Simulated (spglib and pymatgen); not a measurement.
**Sm₃AlC: one structure**

```yaml
crystal:
  lattice:
    - [5.01642, 0.00000, 0.00000]
    - [0.00000, 5.01642, 0.00000]
    - [0.00000, 0.00000, 5.01642]
  atoms:
    - { symbol: Sm, position: [0.00000, 0.50000, 0.50000] }
    - { symbol: Sm, position: [0.50000, 0.00000, 0.50000] }
    - { symbol: Sm, position: [0.50000, 0.50000, 0.00000] }
    - { symbol: Al, position: [0.00000, 0.00000, 0.00000] }
    - { symbol: C, position: [0.50000, 0.50000, 0.50000] }
```

### Question
Compute the reciprocal basis b1, b2, b3 (a_i·b_j = 2π δ_ij).

### Answer
rows in 1/Å:
```
1.2525  0.0000  0.0000
0.0000  1.2525  0.0000
0.0000  0.0000  1.2525
```

Zone volume 1.965 Å⁻³.

### Question
Reduce the Γ-centred 8×8×8 Monkhorst–Pack mesh by symmetry and time reversal: how many points are left?

### Answer
35 of 512.

### Question
Give a standard band path and its points in this reciprocal basis.

### Answer
This is not unique; one that fits is the path of Hinuma et al. (seekpath, lattice type cP2): Γ–X, X–M, M–Γ, Γ–R, R–X, R–M.

| point | k1 | k2 | k3 |
|---|---|---|---|
| Γ | 0.0000 | 0.0000 | 0.0000 |
| X | 0.0000 | 0.5000 | 0.0000 |
| M | 0.5000 | 0.5000 | 0.0000 |
| R | 0.5000 | 0.5000 | 0.5000 |

Coordinates from mp-7144 of the Materials Project (computed, not measured). By spglib and pymatgen, symprec 0.01 Å.
